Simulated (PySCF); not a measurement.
Cartesian coordinates (Å):
```xyz
11

Nb     0.0941     0.0034    -0.1329
O      1.3800    -1.1092     0.6936
H      1.7634    -1.7750     1.2705
O      0.9459     1.6349     0.3756
H      0.4923     2.4742     0.2175
O      0.4730    -0.6025    -1.9035
H     -0.0983    -0.3225    -2.6316
O     -1.2618    -0.8483     0.9834
H     -0.9308    -1.5300     1.5828
O     -1.4649     0.9583    -0.7459
H     -2.3624     0.8151    -0.4196
```
Charge 0, multiplicity 1.

Q: Estimate the HOMO–LUMO gap, charge on the central atom (Mulliken) and total energy that PBE-D3(BJ)/def2-TZVP // r2SCAN-D4/def2-SVP (PySCF 2.14.0) returns for this input.

A: 
The HOMO–LUMO gap is 4.51 eV and the charge on the central atom (Mulliken) is 1.67 e. The total energy is -436.1762 Ha.
